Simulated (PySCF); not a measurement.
Gas-phase reaction: 3 B(CH3)3 + 3 C2H3 (vinyl) = 3 BH2 + 5 C3H6 (cyclic)

Computed with PySCF and rigid-rotor harmonic-oscillator thermochemistry at 1 bar. † marks an energy on the PBE0/def2-TZVP geometry and frequencies; other levels use their own. Open shells (unrestricted): C2H3 (vinyl) (multiplicity 2), BH2 (multiplicity 2); the rest are closed-shell singlets.

```
level               ΔH°(298 K), kJ
------------------  --------------
BLYP/def2-TZVP†                732
M06-2X/def2-TZVP†                ?
PBE0/def2-SVP†                   ?
PBE0/def2-TZVP                   ?
r2SCAN/def2-TZVP†              712
LDA/def2-TZVP†                   ?
ωB97M-V/def2-TZVP†             697
ωB97X-V/def2-TZVP†             645
```

### Question
Some entries are withheld; supply them.

### Answer

- M06-2X/def2-TZVP†, ΔH°(298 K), kJ: 616
- PBE0/def2-SVP†, ΔH°(298 K), kJ: 639
- PBE0/def2-TZVP, ΔH°(298 K), kJ: 652
- LDA/def2-TZVP†, ΔH°(298 K), kJ: 688
